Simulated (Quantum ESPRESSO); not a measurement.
```
CELL_PARAMETERS angstrom
      0.00000     6.04357     6.04357
      6.04357     0.00000     6.04357
      6.04357     6.04357     0.00000
ATOMIC_POSITIONS crystal
  Cs 0.75000 0.75000 0.75000
  Cs 0.25000 0.25000 0.25000
  Cs 0.50000 0.50000 0.50000
  In 0.00000 0.00000 0.00000
  Br 0.77807 0.22193 0.22193
  Br 0.22193 0.77807 0.77807
  Br 0.22193 0.77807 0.22193
  Br 0.77807 0.22193 0.77807
  Br 0.22193 0.22193 0.77807
  Br 0.77807 0.77807 0.22193
```
The cell comes from the Materials Project (a computed structure). It is Cs3InBr6 in Fm-3m; whether this form has been observed was not checked. Stability against distortions was not tested. Forces on the atoms reach 0.12 eV/Å at this level.

A lattice sum over point charges, one formal value an element (Cs +1, In +3, Br -1), with no Sternheimer factor, costs far less than a self-consistent run. Taken along the main axis of each site's self-consistent tensor, it gives:

```json
[
 {"site": "Br (atoms 5, 6, 7, 8, 9, 10)", "V along that axis, point charges (a.u.)": "0.039"}
]
```

Question: How do the values of the PAW reconstruction of the field gradient on a scalar-relativistic PBE ground state (a modified build of Quantum ESPRESSO, JTH datasets) compare?

Answer: 
```csv
site,"Vzz, PAW (a.u.)",PAW over point charges
Br,2.416,62
```
  Cores are frozen. Against all-electron runs on small test molecules, this scheme's |Vzz| missed by −5 % on Br.
